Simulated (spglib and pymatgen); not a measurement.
## Hf$_{9}$Re$_{4}$P in P6₃/mmc

```cif
data_Hf18P2Re8
_chemical_formula_sum 'Hf18 Re8 P2'
_space_group_name_H-M_alt 'P63/mmc'
_space_group_IT_number 194
_space_group_name_Hall '-P 6c 2c'
_cell_length_a 8.53318
_cell_length_b 8.53318
_cell_length_c 8.65055
_cell_angle_alpha 90.000
_cell_angle_beta 90.000
_cell_angle_gamma 120.000
loop_
_atom_site_label
_atom_site_type_symbol
_atom_site_symmetry_multiplicity
_atom_site_Wyckoff_symbol
_atom_site_fract_x
_atom_site_fract_y
_atom_site_fract_z
_atom_site_occupancy
Hf1 Hf 12 k 0.19696 0.39393 0.04837 1
Hf2 Hf 6 h 0.53940 0.07880 0.25000 1
Re1 Re 6 h 0.21804 0.10902 0.25000 1
Re2 Re 2 a 0.00000 0.00000 0.00000 1
P1 P 2 c 0.33333 0.66667 0.25000 1
```

### Question
Do the factor-group analysis of the Γ-point phonons.

### Answer
Point group 6/mmm, 28 atoms in the primitive cell, 84 modes. Γ = 4A1g + 3A2g + 5B1g + B2g + 5E1g + 8E2g + A1u + 6A2u + 3B1u + 5B2u + 9E1u + 6E2u. Acoustic: A2u + E1u. IR active: 5A2u + 8E1u. Raman active: 4A1g + 5E1g + 8E2g. Silent: 3A2g + 5B1g + B2g + A1u + 3B1u + 5B2u + 6E2u. (Labels as in phonopy's character tables, standard setting.)

Structure: Materials Project mp-1193199, relaxed with DFT. Analysis: spglib and pymatgen, 0.01 Å.
